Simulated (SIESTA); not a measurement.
Band structure of the (001) slab of BP (cut from a parent of space group no. 216; 8 atoms in the cell).

```
BP
1.0
    3.21027     0.00000     0.00000
   -3.21027     3.21027     0.00000
    0.00000     0.00000    19.94500
B P
4 4
Direct
  0.94734   0.96648   0.47384
  0.02080   0.48987   0.34900
  0.00093   0.98394   0.69291
  0.01584   0.53127   0.58689
  0.50270   0.47931   0.41869
  0.53367   0.02380   0.30136
  0.47560   0.50403   0.64076
  0.50313   0.02129   0.53655
```

Method of the run: GGA PBE, numerical atomic orbitals DZP, PseudoDojo PBE standard norm-conserving potentials (rewritten from UPF to PSML) (SIESTA).

Settings: XC.functional = GGA; XC.authors = PBE; potentials = PseudoDojo PBE standard; PAO.BasisSize = DZP; PAO.EnergyShift = 0.01 Ry; MeshCutoff = 300 Ry; kgrid.MonkhorstPack = 6 5 1; OccupationFunction = FD; ElectronicTemperature = 0.1 eV; MaxSCFIterations = 150; SCF.Mixer.Method = Pulay; SCF.Mixer.Weight = 0.2; SCF.Mixer.History = 8; SCF.DM.Tolerance = 1.0E-05.

The starting cell has typed, rounded lattice constants, without a prior relaxation at this level. The slab is cut from that crystal, and its faces are unrelaxed. Its atoms were displaced at random. Spin polarisation is off, though cut faces can carry moments; the slab shows no gap. The two faces of this cut differ, and no dipole correction was used. Values carry the incompleteness of an atom-centred basis.

Levels in eV from the Fermi level, bands 13 to 18:
| point | 13 | 14 | 15 | 16 | 17 | 18 |
|---|---|---|---|---|---|---|
| M | -4.14 | -4.03 | -1.79 | -1.10 | -0.58 | -0.03 |
| Γ | -1.24 | -0.90 | -0.22 | 0.30 | 1.20 | 1.53 |
| X | -1.54 | -1.38 | -0.46 | -0.25 | 2.76 | 2.90 |

Bands cross the Fermi level along this path, so the cell is metallic at this level.

Higher empty bands are left out: an atom-centred basis made for the valence describes them poorly.
